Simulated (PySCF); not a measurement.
Proton-shift isomers of CC(=O)CC#N. Gas-phase values, no solvent. One relaxed conformer stands for each flexible species; it need not be the lowest. Strings in code marks are SMILES.

These are PySCF with CAM-B3LYP-D3(BJ)/def2-TZVP values and carry that method's errors. Excitations are Tamm–Dancoff values on a coarser integration grid. The basis has no diffuse functions, so Rydberg states are missing or too high.

```csv
species,S1 excitation (TDA) (eV),HOMO (eV),T1 excitation (TDA) (eV),S1 oscillator strength
`CC(=O)CC#N`,4.60,-9.46,[?],0.000
`C=C(O)CC#N`,6.50,-8.74,[?],0.003
`C/C(O)=C/C#N`,6.25,[?],3.84,0.000
`O/C(=C/C#N)C`,6.47,-8.49,[?],0.556
```

Some entries are withheld; supply them.


- `CC(=O)CC#N`, T1 excitation (TDA) (eV): 4.00
- `C=C(O)CC#N`, T1 excitation (TDA) (eV): 4.39
- `C/C(O)=C/C#N`, HOMO (eV): -8.65
- `O/C(=C/C#N)C`, T1 excitation (TDA) (eV): 3.76
